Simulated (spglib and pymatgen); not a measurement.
An unreduced description of a crystal follows.

```cif
data_Ba6Ir4O18Sr2
_chemical_formula_sum 'Ba6 Ir4 O18 Sr2'
_space_group_name_H-M_alt 'P 1'
_space_group_IT_number 1
_cell_length_a 6.05654
_cell_length_b 18.34378
_cell_length_c 6.10910
_cell_angle_alpha 92.556
_cell_angle_beta 59.712
_cell_angle_gamma 120.989
loop_
_space_group_symop_operation_xyz
  'x, y, z'
loop_
_atom_site_label
_atom_site_type_symbol
_atom_site_fract_x
_atom_site_fract_y
_atom_site_fract_z
_atom_site_occupancy
Ba1 Ba 0.40923 0.89779 0.38807 1
Ba2 Ba 0.37123 0.55639 0.39997 1
Ba3 Ba 0.03563 0.05639 0.56777 1
Ba4 Ba 0.73683 0.23919 0.73137 1
Ba5 Ba 0.40123 0.73919 0.89917 1
Ba6 Ba 0.36323 0.39779 0.91107 1
Ir1 Ir 0.54723 0.31379 0.34437 1
Ir2 Ir 0.88323 0.48179 0.12577 1
Ir3 Ir 0.22523 0.98179 0.95477 1
Ir4 Ir 0.88923 0.81379 0.17337 1
O1 O 0.85463 0.53969 0.89037 1
O2 O 0.83023 0.38109 0.94997 1
O3 O 0.71843 0.24369 0.28337 1
O4 O 0.87543 0.88109 0.92737 1
O5 O 0.43763 0.74369 0.42377 1
O6 O 0.21843 0.22169 0.31017 1
O7 O 0.28703 0.25589 0.72417 1
O8 O 0.91783 0.75589 0.40877 1
O9 O 0.89703 0.41449 0.37177 1
O10 O 0.55403 0.07389 0.98897 1
O11 O 0.33483 0.55189 0.87537 1
O12 O 0.36743 0.89779 0.90897 1
O13 O 0.94223 0.91449 0.34917 1
O14 O 0.40503 0.39779 0.39017 1
O15 O 0.92283 0.57389 0.30457 1
O16 O 0.05403 0.05189 0.01577 1
O17 O 0.48543 0.03969 0.57497 1
O18 O 0.84963 0.72169 0.99457 1
Sr1 Sr 0.88623 0.64779 0.64957 1
Sr2 Sr 0.88623 0.14779 0.14957 1
```

Reduce this cell to its standard setting and name the space group.

Monoclinic, point group 2/m, Pearson symbol mS60; the primitive cell holds 30 atoms. Sites, in one of the equivalent choices of origin:

Space group C2/c (No. 15); a = 6.109 Å, b = 10.460 Å, c = 15.069 Å, α = 90.00°, β = 93.11°, γ = 90.00°

```csv
atom,site,symmetry,x,y,z
Ba,4e,2,0.0000,0.0115,0.2500
Ba,8f,1,0.0071,0.6661,0.0914
Sr,4a,-1,0.0000,0.0000,0.0000
Ir,8f,1,0.0253,0.3355,0.1660
O,8f,1,0.2750,0.4077,0.1081
O,4e,2,0.0000,0.4906,0.2500
O,8f,1,0.0499,0.1798,0.0959
O,8f,1,0.2276,0.2613,0.2667
O,8f,1,0.3267,0.0922,0.5739
```

The structure is the DFT-relaxed one (GGA, GGA+U or r2SCAN) of Materials Project entry mp-554266. Worked out with spglib and pymatgen to 0.01 Å.
